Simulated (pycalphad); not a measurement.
Freezing of Mg-Cu-Zn alloys with rising Cu

Computed with pycalphad from the COST 507 light-alloy database (1999), at 1 atm. The database dates from 1999; later assessments differ in places, in temperatures and in the compounds included. Phase fractions are per mole of atoms.

Scheil-Gulliver runs (no diffusion in the solid, steps of 2 K) beside full equilibrium.

| alloy | liquidus (°C) | Scheil, half solid (°C) | Scheil, 80 % solid (°C) | Scheil, invariant end (°C) | liquid left at that end | equilibrium solidus (°C) |
|---|---|---|---|---|---|---|
| Mg-2.16Cu-2.02Zn (at.%) | 616 | 582 | 472 | 440 | 0.06 | 440 |
| Mg-6.48Cu-2.02Zn (at.%) | 577 | 493 | at the invariant end | 440 | 0.23 | 440 |
| Mg-8.64Cu-2.02Zn (at.%) | 555 | 466 | at the invariant end | 440 | 0.23 | 440 |
